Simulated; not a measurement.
# La2PbS4 (I-42d): the host for defect calculations

Aim: the runs on the perfect crystal La2PbS4 (I-42d) that a defect calculation needs first.

Method: plane-wave PAW DFT, PBEsol; relaxation of the host's cell and atoms; PAW set soft_1, in the first sound run; inputs show where later runs differ.

### Step 1. The starting structure

Symmetry: I-42d, No. 122, tetragonal system. The conventional cell has a = 8.824 Å, b = 8.824 Å, c = 8.782 Å, α = 90.00°, β = 90.00°, γ = 90.00°. Nearest to La lie 8 S at 2.91 to 3.20 Å. Pb has 8 S at 2.99 to 3.19 Å nearest. S has 4 La at 2.91 to 3.20 Å and 2 Pb at 2.99 to 3.19 Å nearest. Farther neighbours and most contacts between anions are not listed.

### Step 2. Host cell relaxation

Lattice and positions are set free, within the symmetry that the program keeps.

File cell/input.yaml:

```yaml
crystal:
  lattice:
    - [-4.4117568, 4.4117568, 4.3909158]
    - [4.4117568, -4.4117568, 4.3909158]
    - [4.4117568, 4.4117568, -4.3909158]
  atoms:
    - { symbol: La, position: [0.375, 0.26027589, 0.38527589] }
    - { symbol: La, position: [0.875, 0.98972411, 0.61472411] }
    - { symbol: La, position: [0.73972411, 0.125, 0.11472411] }
    - { symbol: La, position: [0.01027589, 0.625, 0.88527589] }
    - { symbol: Pb, position: [0.25, 0.75, 0.5] }
    - { symbol: Pb, position: [0.5, 0.5, 0.0] }
    - { symbol: S, position: [0.26543216, 0.01684924, 0.89970403] }
    - { symbol: S, position: [0.63285479, 0.23315076, 0.74858292] }
    - { symbol: S, position: [0.48456784, 0.88427187, 0.25141708] }
    - { symbol: S, position: [0.76684924, 0.51543216, 0.39970403] }
    - { symbol: S, position: [0.63427187, 0.73456784, 0.75141708] }
    - { symbol: S, position: [0.11572813, 0.36714521, 0.60029597] }
    - { symbol: S, position: [0.98315076, 0.88285479, 0.24858292] }
    - { symbol: S, position: [0.11714521, 0.36572813, 0.10029597] }
basis:
  ecutwfc: 420
  xc_grid: 2
hamiltonian:
  xc: pbesol
  pseudopotentials: { kind: paw, paw: { folder: soft_1 }, xc_functional: pbe }
kpoints:
  mp_grid: { grid: [5, 5, 5] }
scf:
  occupations: { method: fixed }
  max_iter: 100
relax:
  f_tol: 0.005
  max_steps: 60
  cell: {}
output:
  forces: true
  stress: true
checkpoint:
  write: "../cell.run"
  compress: false
  write_wavefunctions: false
  write_every: 100000
```

Command:

```sh
dft run input.yaml --threads 4 --pin off --max-ram 15073MiB --backend cpu --events-out ev --progress --plain --runs-dir out
```

Numbers of over 12 decimals in the logs are rounded to 6 here.

The program printed:

```text
[... repeated set-up lines and file paths are left out, and long positions are rounded to six places ...]
Engine: dft, aarch64-unknown-linux-gnu
Pseudopotentials: kind: paw
Pseudopotential: La, paw, valence charge 11, recommended cutoff 420 eV (normal), soft_1/La.paw
Pseudopotential: Pb, paw, valence charge 14, recommended cutoff 420 eV (normal), soft_1/Pb.paw
Pseudopotential: S, paw, valence charge 6, recommended cutoff 420 eV (normal), soft_1/S.paw
Functional definition: PBEsol
  exchange = pbesol_x
  correlation = pbesol_c
Crystal: 14 atoms, lattice volume = 341.852 Å³
Basis set: ecut = 420 eV, 6683 PW (Γ), exchange–correlation on 108×108×108 points (8 copies of the dense FFT grid, shifted against one another)
Bands: 74, of which v1, the nominal top of the filled ones, is band 60 counted from 1 (59 counted from 0)
Symmetry: 8 space group operations
Space group: I-42d (ITA 122), of the structure as read, at distance tolerance 7.0e-5 Å
k-points: 18 of 125 (time reversal used)
Non-local potential: La, projectors of the file, l = 0: 3, l = 1: 2, l = 2: 2, l = 3: 3
Non-local potential: Pb, projectors of the file, l = 0: 2, l = 1: 2, l = 2: 2, l = 3: 1
Non-local potential: S, projectors of the file, l = 0: 2, l = 1: 2, l = 2: 1
PAW form: soft (Blöchl's): semilocal exchange-correlation on the pseudo side does not see the compensation charge
PAW frozen core: La, regenerated for the run's functional, and the local potential with it (the file was generated under x = pbe(κ = 0.804, μ = 0.219515), c = pbe(β = 0.066725))
PAW frozen core: Pb, regenerated for the run's functional, and the local potential with it (the file was generated under x = pbe(κ = 0.804, μ = 0.219515), c = pbe(β = 0.066725))
PAW frozen core: S, regenerated for the run's functional, and the local potential with it (the file was generated under x = pbe(κ = 0.804, μ = 0.219515), c = pbe(β = 0.066725))
PAW one-centre angular grid: La, 590 points (default); XC on 64 Gauss nodes
PAW one-centre angular grid: Pb, 590 points (default); XC on 64 Gauss nodes
PAW one-centre angular grid: S, 110 points (default); XC on 64 Gauss nodes
Initial density: superposition of atomic densities (chi_scale 0.1, normalization cell, long waves kept (reshape's long-wave potential 0.01 eV rms))
Initial wavefunctions: pseudopotential atomic-orbital guess
Functional: x = pbesol(κ = 0.804, μ = 0.123457), c = pbesol(β = 0.046)
SCF iter   1: F=—  HF=-55272.650797 eV  |F-HF|=—  |Δ(HF+E_count)|=         —  Δρ=5.22e-2  dr2=3.98e1  ethr=3.10e-3  ⟨swp⟩=5.0  Hψ=5495  notcnv=0  defer=25
preconditioner: auto → Resta (q_TF=auto, 2.291 Å⁻¹)  ε∞=6.3  [insulator: Δε(μ)=0.571 eV  Ē_g=9.247 eV  n_scr=78 (ndim 8)  ℏωp=21.3 eV  f_vac=0.000  ε∞_Penn≈6.3]
SCF iter   2: F=—  HF=-55265.722524 eV  |F-HF|=—  |Δ(HF+E_count)|=    6.93e0  Δρ=2.43e-2  dr2=5.99e0  ethr=3.10e-3  ⟨swp⟩=8.5  Hψ=6123  notcnv=0  defer=205
SCF iter   3: F=—  HF=-55264.154775 eV  |F-HF|=—  |Δ(HF+E_count)|=    1.57e0  Δρ=1.10e-2  dr2=1.34e0  ethr=3.10e-3  ⟨swp⟩=5.1  Hψ=2362  notcnv=0  defer=158
automatic band count: iteration 3 solves 72 bands in place of 74: the levels show a gap, and the empty bands left out lie too high to hold charge; the band table lists the bands solved (type scf.n_extra_bands for more)
SCF iter   4: F=—  HF=-55263.756182 eV  |F-HF|=—  |Δ(HF+E_count)|=   3.99e-1  Δρ=3.39e-3  dr2=6.32e-2  ethr=1.12e-3  ⟨swp⟩=6.2  Hψ=2587  notcnv=0  defer=177
SCF iter   5: F=—  HF=-55263.745973 eV  |F-HF|=—  |Δ(HF+E_count)|=   1.02e-2  Δρ=7.02e-4  dr2=2.70e-3  ethr=5.27e-5  ⟨swp⟩=7.0  Hψ=2742  notcnv=0  defer=186
SCF iter   6: F=—  HF=-55263.745880 eV  |F-HF|=—  |Δ(HF+E_count)|=   9.32e-5  Δρ=1.49e-4  dr2=1.58e-4  ethr=2.25e-6  ⟨swp⟩=5.5  Hψ=2766  notcnv=0  defer=179
SCF iter   7: F=—  HF=-55263.745871 eV  |F-HF|=—  |Δ(HF+E_count)|=   8.84e-6  Δρ=4.29e-5  dr2=1.51e-5  ethr=1.31e-7  ⟨swp⟩=2.4  Hψ=2087  notcnv=0  defer=177
SCF iter   8: F=—  HF=-55263.745793 eV  |F-HF|=—  |Δ(HF+E_count)|=   7.83e-5  Δρ=1.29e-5  dr2=7.87e-7  ethr=1.26e-8  ⟨swp⟩=3.0  Hψ=2601  notcnv=0  defer=171
SCF iter   9: F=-55263.745793 eV  HF=-55263.745793 eV  |F-HF|=2.86e-8  |Δ(HF+E_count)|=   5.36e-8  Δρ=3.68e-6  dr2=5.89e-8  ethr=8.33e-11  ⟨swp⟩=6.3  Hψ=5429  notcnv=0
SCF 1 converged in 9 iterations: F = -55263.745793 eV  dr2 = 5.89e-8
  greatest PAW one-centre occupation: 0.981 electrons in one spin orbital (limit 2), on the Pb atom at site 4 (counted from 0), in its partial waves of l = 2
relax step   1: F+E_penalty+E_count = -55263.74579299 eV  Δ(F+E_penalty+E_count) = +0.000e0 eV  max|allowed force component| = 4.495e-2 eV/Å  Δτ_max = 0.0000 Å  P = -3.029 GPa  Ω = 341.852 Å³  (9 SCF iters, dr2 threshold 1.00e-7 eV, accepted)
[... the SCF cycles and remarks between the steps are left out from here to the last step ...]
relax step   2: F+E_penalty+E_count = -55263.71560500 eV  Δ(F+E_penalty+E_count) = +3.019e-2 eV  max|allowed force component| = 1.837e-1 eV/Å  Δτ_max = 0.0243 Å  P = +4.179 GPa  Ω = 312.099 Å³  energy of the carried Pulay correction = +3.285e-3 eV  (6 SCF iters, dr2 threshold 1.40e-6 eV, rejected (line search))
relax step   3: F+E_penalty+E_count = -55263.90344934 eV  Δ(F+E_penalty+E_count) = -1.577e-1 eV  max|allowed force component| = 4.062e-2 eV/Å  Δτ_max = 0.0249 Å  P = -0.275 GPa  Ω = 328.112 Å³  energy of the carried Pulay correction = +1.481e-3 eV  (9 SCF iters, accepted)
relax step   4: F+E_penalty+E_count = -55263.90779422 eV  Δ(F+E_penalty+E_count) = -4.345e-3 eV  max|allowed force component| = 4.799e-2 eV/Å  Δτ_max = 0.0156 Å  P = -0.160 GPa  Ω = 327.247 Å³  energy of the carried Pulay correction = +1.576e-3 eV  (5 SCF iters, dr2 threshold 2.53e-7 eV, accepted)
relax step   5: F+E_penalty+E_count = -55263.91010215 eV  Δ(F+E_penalty+E_count) = -2.308e-3 eV  max|allowed force component| = 1.010e-2 eV/Å  Δτ_max = 0.0121 Å  P = +0.086 GPa  Ω = 325.832 Å³  energy of the carried Pulay correction = +1.732e-3 eV  (5 SCF iters, dr2 threshold 1.44e-7 eV, accepted)
relax step   6: F+E_penalty+E_count = -55263.91032934 eV  Δ(F+E_penalty+E_count) = -2.272e-4 eV  max|allowed force component| = 2.126e-3 eV/Å  Δτ_max = 0.0030 Å  P = +0.003 GPa  Ω = 326.253 Å³  energy of the carried Pulay correction = +1.686e-3 eV  (5 SCF iters, dr2 threshold 3.05e-8 eV, accepted)
Initial wavefunctions: pseudopotential atomic-orbital guess (no wavefunctions were taken with the density)
iter 1 solved again at ethr=3.10e-7 eV; its pass at ethr=3.10e-3 eV (dr2=3.72e-4 eV) is discarded
SCF iter   1: F=—  HF=-55263.908852 eV  |F-HF|=—  |Δ(HF+E_count)|=         —  Δρ=4.37e-5  dr2=9.39e-7  ethr=3.10e-7  ⟨swp⟩=4.9  Hψ=9656  notcnv=0  defer=215
SCF iter   2: F=—  HF=-55263.908757 eV  |F-HF|=—  |Δ(HF+E_count)|=   9.44e-5  Δρ=2.26e-5  dr2=2.42e-7  ethr=7.82e-10  ⟨swp⟩=3.1  Hψ=2522  notcnv=0  defer=214
SCF iter   3: F=—  HF=-55263.908758 eV  |F-HF|=—  |Δ(HF+E_count)|=   4.82e-7  Δρ=3.64e-6  dr2=1.86e-8  ethr=2.01e-10  ⟨swp⟩=2.0  Hψ=2197  notcnv=0  defer=215
SCF iter   4: F=—  HF=-55263.908758 eV  |F-HF|=—  |Δ(HF+E_count)|=   8.16e-9  Δρ=9.12e-7  dr2=9.08e-10  ethr=1.55e-11  ⟨swp⟩=2.1  Hψ=2308  notcnv=0  defer=215
SCF iter   5: F=-55263.908758 eV  HF=-55263.908758 eV  |F-HF|=4.37e-11  |Δ(HF+E_count)|=  6.62e-10  Δρ=1.19e-7  dr2=5.30e-11  ethr=1.00e-12  ⟨swp⟩=6.1  Hψ=5480  notcnv=0
SCF 7 converged in 5 iterations: F = -55263.908758 eV  dr2 = 5.30e-11
relax step   7: F+E_penalty+E_count = -55263.90875773 eV  Δ(F+E_penalty+E_count) = +1.572e-3 eV  max|allowed force component| = 2.090e-3 eV/Å  Δτ_max = 0.0000 Å  P = +0.001 GPa  Ω = 326.253 Å³  stress off target by 4.06e-3 GPa  SCF on the basis re-selected at this cell (its energy is not comparable with the rows above)  (5 SCF iters)
basis re-selected at this cell: Δ(F+E_penalty+E_count) = +1.572e-3 eV, ΔP = -0.002 GPa vs the last step (what re-selecting the basis moved, of the pressure what is left beyond the Pulay correction that the steps carried, after the strain that the cell walked [...]
SCF converged after 5 iterations
Free energy (F): -55263.908758 eV
Harris-Foulkes:  -55263.908758 eV  (|F-HF|=4.37e-11)
Internal energy: -55263.908758 eV  (E = F + TS)
E sigma→0 (E₀):  -55263.908758 eV
Fermi energy:    9.245498 eV
--- Per-component energies (eV) ---
  E_band       = -120.848170
  E_kinetic    = 2176.652236
  E_local      = -3907.324545  (includes V_loc(G=0)·N_el)
  E_nonlocal   = 1248.760520
  E_hartree    = 1398.713063
  E_xc         = -1688.782575
  E_vxc        = -1526.758801  (∫ρ·V_xc dr)
  E_paw        = -46535.972613  (= ΣΔE_a)
  E_vpaw       = -909.603866  (= ΣTr[D̂ρ^β])
  E_aug_tail   = -0.000019  (compensation charges beyond the density's cutoff)
  E_ewald      = -7957.250906
  E_core_change = 1.296080  (= ΣΔE_core)
  E_smearing   = -0.000000  (= −TS)
  E_closure    = 0.000000  (closes the sum)
  Σ components = -55263.908758   (vs F -55263.908758, Δ=0.00e0)
--- Forces (eV/Å), atoms counted from 1 ---
  atom   1  La     0.00208992     0.00000000    -0.00000000
  atom   2  La    -0.00208992     0.00000000     0.00000000
  atom   3  La    -0.00000000    -0.00208992    -0.00000000
  atom   4  La    -0.00000000     0.00208992     0.00000000
  atom   5  Pb    -0.00000000    -0.00000000     0.00000000
  atom   6  Pb    -0.00000000    -0.00000000     0.00000000
  atom   7  S     -0.00001372     0.00068913     0.00096587
  atom   8  S      0.00001372     0.00068913    -0.00096587
  atom   9  S     -0.00001372    -0.00068913    -0.00096587
  atom  10  S      0.00068913    -0.00001372     0.00096587
  atom  11  S     -0.00068913    -0.00001372    -0.00096587
  atom  12  S     -0.00068913     0.00001372     0.00096587
  atom  13  S      0.00068913     0.00001372    -0.00096587
  atom  14  S      0.00001372    -0.00068913     0.00096587
  max |Σ_I F_I| component: 7.42e-17 eV/Å
--- Stress (GPa, compression-positive) ---
        0.003669       0.000000       0.000000
        0.000000       0.003669      -0.000000
        0.000000      -0.000000      -0.004059
  P = ⅓ Tr σ = 0.0011 GPa (0.011 kbar)
--- Relaxed structure (6 steps of the walk, 5 accepted, 1 SCFs on fresh bases) ---
  F+E_penalty+E_count = -55263.90875773 eV   max|allowed force component| = 2.090e-3 eV/Å   (the final SCF, on the basis selected at the relaxed cell)
  cell:  # Å, volume = 326.2530 Å³
    - [-4.343551, 4.343551, 4.323193]
    - [4.343551, -4.343551, 4.323193]
    - [4.343551, 4.343551, -4.323193]
  atoms:
    - { symbol: La, position: [0.375, 0.259869, 0.384869] }
    - { symbol: La, position: [0.875, 0.990131, 0.615131] }
    - { symbol: La, position: [0.740131, 0.125, 0.115131] }
    - { symbol: La, position: [0.009869, 0.625, 0.884869] }
    - { symbol: Pb, position: [0.250000, 0.750000, 0.500000] }
    - { symbol: Pb, position: [0.5, 0.5, 0] }
    - { symbol: S, position: [0.270626, 0.023166, 0.905385] }
    - { symbol: S, position: [0.632219, 0.226834, 0.747460] }
    - { symbol: S, position: [0.479374, 0.884759, 0.252540] }
    - { symbol: S, position: [0.773166, 0.520626, 0.405385] }
    - { symbol: S, position: [0.634759, 0.729374, 0.752540] }
    - { symbol: S, position: [0.115241, 0.367781, 0.594615] }
    - { symbol: S, position: [0.976834, 0.882219, 0.247460] }
    - { symbol: S, position: [0.117781, 0.365241, 0.094615] }
```

It took 70 s on 4 threads of Arm Neoverse V2, shared host; peak memory 1 GiB.

The steps of the relaxation:

| step | energy less that of the first step (eV) | largest force component (eV/Å) | pressure (GPa) | volume (Å³) |
| --- | --- | --- | --- | --- |
| 1 | 0.0000 | 0.0450 | -3.03 | 341.85 |
| 2 | 0.0302 | 0.1837 | 4.18 | 312.10 |
| 3 | -0.1577 | 0.0406 | -0.27 | 328.11 |
| 4 | -0.1620 | 0.0480 | -0.16 | 327.25 |
| 5 | -0.1643 | 0.0101 | 0.09 | 325.83 |
| 6 | -0.1645 | 0.0021 | 0.00 | 326.25 |
| 7* | -0.1630 | 0.0021 | 0.00 | 326.25 |

Relaxation steps marked * repeat the geometry before them on a plane-wave basis chosen anew for their cell, so energy and pressure can jump there. Relaxation step 2 was tried and not accepted.

The run keeps the 8 symmetry operations that it works with, so distortions that break them were not tested.

| conventional cell, symmetrised | before | after | change |
| --- | --- | --- | --- |
| a (Å) | 8.824 | 8.687 | -1.5 % |
| b (Å) | 8.824 | 8.687 | -1.5 % |
| c (Å) | 8.782 | 8.646 | -1.5 % |
| volume (Å³/atom) | 24.42 | 23.30 | -4.6 % |

The atoms that moved most (Å, as changes of fractional coordinates times the final cell):

| atom | dx | dy | dz | length |
| --- | --- | --- | --- | --- |
| S14 | -0.030 | -0.020 | 0.025 | 0.044 |
| S12 | -0.020 | -0.030 | 0.025 | 0.044 |
| S9 | 0.030 | -0.020 | -0.025 | 0.044 |
| S8 | -0.030 | 0.020 | -0.025 | 0.044 |
| S13 | 0.020 | -0.030 | -0.025 | 0.044 |
| S11 | -0.020 | 0.030 | -0.025 | 0.044 |
| S7 | 0.030 | 0.020 | 0.025 | 0.044 |
| S10 | 0.020 | 0.030 | 0.025 | 0.044 |

This step gave:

| Item | Value |
| --- | --- |
| pressure | 0.001093 GPa |

The relaxation ends with a largest force component of 0.0021 eV/Å and a pressure of 0.00 GPa.

(Continued in part 2 of 3.)

[Logs are printed without paths, hosts, clocks, repeated set-up lines and the standing remarks that a program may print on its own settings, such as how far it seeks lower states.]

[Hosts, paths, dates, database ids (printed as entryN), source tags and the programs' standing remarks are cut or masked in the printed files.]

[Runs of the host that timed out are not shown.]

[For some hosts the program warned that the k-mesh of the response run may be too coarse for force constants and the static dielectric constant; such warnings are not always shown.]
